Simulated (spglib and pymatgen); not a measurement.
Simulated powder pattern, Cu Kα, λ = 1.54184 Å (kinematic, ideal powder, no thermal factors, no anomalous dispersion; the 14 strongest lines at most, above 1 %, up to 2θ = 90°):

```csv
2θ (°),I/Imax (%)
11.93,7.1
24.00,32
25.86,10
28.57,100
35.57,23
45.14,27
45.61,23
52.19,20
54.71,15
66.12,7.9
68.92,7.0
69.28,9.2
73.91,11
84.01,7.3
```

Task: To which candidate does the pattern belong?
A. AlSiTe3, P-31m (No. 162), a = b = 6.8893 Å, c = 7.4173 Å, α = β = 90.00°, γ = 120.00°
B. Cu2SiTe3, Cc (No. 9), a = 7.2275 Å, b = 12.5805 Å, c = 7.2458 Å, α = γ = 90.00°, β = 109.02°
C. Ba(AlTe2)2, P4/nbm, origin choice 1 (No. 125), a = b = 8.6874 Å, c = 6.7416 Å, α = β = γ = 90.00°
D. Al2HgTe4, I-4 (No. 82), a = b = 6.2264 Å, c = 11.9073 Å, α = β = γ = 90.00°

Result: A, AlSiTe3, P-31m (No. 162), a = b = 6.8893 Å, c = 7.4173 Å, α = β = 90.00°, γ = 120.00°

Other candidates: Ba(AlTe2)2, DFT-relaxed, Materials Project mp-28505; Cu2SiTe3, DFT-relaxed, Materials Project mp-675120; Al2HgTe4, DFT-relaxed, Materials Project mp-7910.

Structure: Materials Project mp-31220, relaxed with DFT. By spglib and pymatgen, symprec 0.01 Å.
